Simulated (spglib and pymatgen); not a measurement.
**AgCO3 structure problem**

```yaml
crystal:
  lattice:
    - [2.48326, 1.43371, 5.30602]
    - [-2.48326, 1.43371, 5.30602]
    - [0.00000, -2.86743, 5.30602]
  atoms:
    - { symbol: Ag, position: [0.50000, 0.50000, 0.50000] }
    - { symbol: Ag, position: [0.00000, 0.00000, 0.00000] }
    - { symbol: C, position: [0.75000, 0.75000, 0.75000] }
    - { symbol: C, position: [0.25000, 0.25000, 0.25000] }
    - { symbol: O, position: [0.75000, 0.49083, 0.00918] }
    - { symbol: O, position: [0.25000, 0.50917, 0.99083] }
    - { symbol: O, position: [0.00917, 0.75000, 0.49083] }
    - { symbol: O, position: [0.99082, 0.25000, 0.50917] }
    - { symbol: O, position: [0.49083, 0.00917, 0.75000] }
    - { symbol: O, position: [0.50917, 0.99083, 0.25000] }
```

Give it as an XYZ file.


```xyz
10
Lattice="2.4833 1.4337 5.3060 -2.4833 1.4337 5.3060 0.0000 -2.8674 5.3060" Properties=species:S:1:pos:R:3 pbc="T T T"
Ag     0.0000     0.0000     7.9590
Ag     2.4833    -1.4337    10.6120
C      0.0000     0.0000    11.9385
C      0.0000     0.0000     3.9795
O      0.6436     1.7527     6.6325
O     -0.6436    -1.7527     9.2855
O     -1.8397    -0.3190     6.6325
O      1.8397     0.3190     9.2855
O      1.1961    -1.4337     6.6325
O     -1.1961     1.4337     9.2855
```

Coordinates from mp-753176 of the Materials Project (computed, not measured). Analysis: spglib and pymatgen, 0.01 Å.
